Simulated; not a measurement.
Migration barriers: C vacancy in Ti2AlC (P6_3/mmc), neutral cell

System: C vacancy in Ti2AlC (P6_3/mmc) (neutral cell). Calculation: PBE, PAW (plane waves to 420 eV).

72-site cell at the relaxed PBE lattice, a 2×2×1 k-point mesh through Γ, smearing 0.10 eV, spin-restricted, no finite-size correction. Static, classical nuclei. Forms of the defect that were not tried may lie lower.

Barriers: single points on a 3×3×2 k-point mesh shifted by half a step along c at the bands' geometries.

```csv
Route,Start site over the lowest site run (eV),Hop (Å),Forward barrier (eV),Backward barrier (eV),Neighbours at the start,Neighbours at the saddle,Saddle order,"Forward, on the band's own sampling (eV)"
one C atom jumps into the vacancy from a nearby C site,0.00,3.04,3.59,3.59,"4 Ti at 2.10, 2 Ti at 2.11 Å","2 Ti at 1.97, 2 Ti at 2.26, 2 Ti at 2.37 Å","not checked, on a symmetry element",3.63
```

Paths come from climbing-image nudged elastic band runs.  A band can be held on a symmetry element, so unchecked saddle points there may be too high.
